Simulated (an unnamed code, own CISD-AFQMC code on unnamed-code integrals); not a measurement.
H2OSi, SMILES `O[SiH]` (lower singlet; H–O–Si–H torsion 180°) (charge 0, multiplicity 1). This singlet lies 1.74 eV below the relaxed triplet at the level composite: frozen-core CCSD(T) with HF/cc-pVQZ and the correlation energy extrapolated as X^-3 from cc-pVTZ and cc-pVQZ, plus phaseless AFQMC minus CCSD(T) in cc-pVTZ // PBE0-D3(BJ)/def2-TZVP (unnamed code).

Z-matrix (Å, degrees):
```
O
H 1 0.9610
Si 1 1.6571 2 114.07
H 3 1.5317 1 94.49 2 179.89
```
Charge 0, spin multiplicity 1.

Frozen-core correlation energies in cc-pVTZ at a geometry from PBE0-D3(BJ)/def2-TZVP, on an HF energy of -364.99265 Ha (<S^2> = 0.00, restricted and unstable towards unrestricted orbitals). Wave-function levels are from the unnamed code, the walk from an own CISD-AFQMC code on the unnamed code integrals (time step 0.005/Ha, trial state from CCSD amplitudes, largest double 0.08).

```
level    correlation energy (mHa)
-------  ------------------------
MP2                        -348.7
CCSD                       -368.4
CCSD(T)                    -381.8
```

What correlation energy does phaseless AFQMC give, and where does it lie among these levels?

-382.9 ± 0.3 mHa (one standard error). AFQMC minus each level: MP2 -34.2 mHa, CCSD -14.5 mHa, CCSD(T) -1.1 mHa.
